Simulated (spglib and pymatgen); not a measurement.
Pr$_{2}$NiO$_{4}$ in I4/mmm

Space group I4/mmm (No. 139); a = b = 3.8815 Å, c = 12.4453 Å, α = β = γ = 90.00°

```csv
atom,site,symmetry,x,y,z
Pr,4e,4mm,0.0000,0.0000,0.3643
Ni,2a,4/mmm,0.0000,0.0000,0.0000
O,4e,4mm,0.0000,0.0000,0.1779
O,4c,mmm.,0.0000,0.5000,0.0000
```

All Pr atoms are moved by 0.15 Å along [100], the rest is kept.

Task: What space group results, and how do the sites split?

Result: Orthorhombic, point group mm2 (order 4, from 16), Pearson symbol oI14. Sites in one of the equivalent settings:

Space group Imm2 (No. 44); a = 3.8815 Å, b = 12.4453 Å, c = 3.8815 Å, α = 90.00°, β = 90.00°, γ = 90.00°

```json
[
 {"atom": "Pr", "site": "4d", "symmetry": "m..", "x": "0.5000", "y": "0.1357", "z": "0.4614"},
 {"atom": "Ni", "site": "2a", "symmetry": "mm2", "x": "0.0000", "y": "0.0000", "z": "0.0000"},
 {"atom": "O", "site": "4d", "symmetry": "m..", "x": "0.0000", "y": "0.1779", "z": "0.0000"},
 {"atom": "O", "site": "2b", "symmetry": "mm2", "x": "0.5000", "y": "0.0000", "z": "0.0000"},
 {"atom": "O", "site": "2a", "symmetry": "mm2", "x": "0.0000", "y": "0.0000", "z": "0.5000"}
]
```

Structure: Materials Project mp-18839, relaxed with DFT. Analysis: spglib and pymatgen, 0.01 Å.
